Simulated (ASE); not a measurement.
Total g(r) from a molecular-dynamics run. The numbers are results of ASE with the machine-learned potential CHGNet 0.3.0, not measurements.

```
r (Å) | g(r)
     1.02 |  0.00
     1.14 |  0.00
     1.26 |  0.00
     1.38 |  0.00
     1.50 |  0.00
     1.62 |  0.00
     1.74 |  0.00
     1.86 |  0.00
     1.98 |  0.00
     2.10 | #### 0.69
     2.22 | ############################## 5.72
     2.34 | ########### 2.17
     2.46 | # 0.13
     2.58 |  0.00
     2.70 |  0.04
     2.82 | ###### 1.19
     2.94 | ##################### 3.92
     3.06 | ######## 1.46
     3.18 | # 0.10
     3.30 |  0.00
     3.42 |  0.01
     3.54 | # 0.27
     3.66 | ######## 1.47
     3.78 | ####### 1.28
     3.90 | # 0.20
     4.02 | #### 0.85
     4.14 | ############### 2.87
     4.26 | ####### 1.28
```

Question: Which system gave this curve?
A) Cu2O (Pn-3m), crystal, 319 K
B) KTaO3 (Pm-3m), crystal, 782 K
C) TaN (P-6m2; database structure, perhaps hypothetical), crystal, 310 K
D) ScAl3 (Pm-3m; database structure, perhaps hypothetical), crystal, 294 K

Answer: C, TaN (P-6m2; database structure, perhaps hypothetical), crystal, 310 K
